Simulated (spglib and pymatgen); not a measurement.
Space group P2₁/c (No. 14); a = 9.4669 Å, b = 8.3978 Å, c = 13.4124 Å, α = γ = 90.00°, β = 90.15°

```tsv
atom	site	symmetry	x	y	z
Rb	4e	1	0.4913	0.4481	0.1671
Sr	4e	1	0.0015	0.9760	0.3215
Sr	4e	1	0.2482	0.9308	0.0061
Br	4e	1	0.4634	0.3256	0.4176
Br	4e	1	0.2153	0.1668	0.1839
Br	4e	1	0.7730	0.1908	0.2170
Br	4e	1	0.2133	0.5462	0.0019
Br	4e	1	0.0395	0.3392	0.4006
```

Do the factor-group analysis of the Γ-point phonons.

Point group 2/m, 32 atoms in the primitive cell, 96 modes. Γ = 24Ag + 24Bg + 24Au + 24Bu. Acoustic: Au + 2Bu. IR active: 23Au + 22Bu. Raman active: 24Ag + 24Bg. Silent: none. (Labels as in phonopy's character tables, standard setting.)

Structure: Materials Project mp-1209189, relaxed with DFT. Worked out with spglib and pymatgen to 0.01 Å.
